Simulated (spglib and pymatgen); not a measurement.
Input:

```yaml
crystal:
  lattice:
    - [3.11811, 0.00000, 0.00000]
    - [-1.55905, 2.70036, 0.00000]
    - [0.00000, 0.00000, 13.86074]
  atoms:
    - { symbol: Ti, position: [0.00000, 0.00000, 0.41481] }
    - { symbol: Al, position: [0.00000, 0.00000, 0.74975] }
    - { symbol: Al, position: [0.66667, 0.33333, 0.25156] }
    - { symbol: Nb, position: [0.66667, 0.33333, 0.58789] }
    - { symbol: Nb, position: [0.66667, 0.33333, 0.91051] }
    - { symbol: Nb, position: [0.00000, 0.00000, 0.08966] }
    - { symbol: C, position: [0.33333, 0.66667, 0.49566] }
    - { symbol: C, position: [0.33333, 0.66667, 0.00015] }
```

### Question
Determine the space group and list the independent atoms.

### Answer
Trigonal, point group 3m, Pearson symbol hP8; the primitive cell holds 8 atoms. Sites, in one of the equivalent choices of origin:

Space group P3m1 (No. 156); a = 3.1181 Å, b = 3.1181 Å, c = 13.8607 Å, α = 90.00°, β = 90.00°, γ = 120.00°

```
atom  site  symmetry       x       y       z
----  ----  --------  ------  ------  ------
Ti      1a       3m.  0.0000  0.0000  0.4148
Al      1a       3m.  0.0000  0.0000  0.7498
Al      1c       3m.  0.6667  0.3333  0.2516
Nb      1c       3m.  0.6667  0.3333  0.5879
Nb      1c       3m.  0.6667  0.3333  0.9105
Nb      1a       3m.  0.0000  0.0000  0.0897
C       1b       3m.  0.3333  0.6667  0.4957
C       1b       3m.  0.3333  0.6667  0.0001
```

The structure is the DFT-relaxed one (GGA, GGA+U or r2SCAN) of Materials Project entry mp-1216715. Worked out with spglib and pymatgen to 0.01 Å.
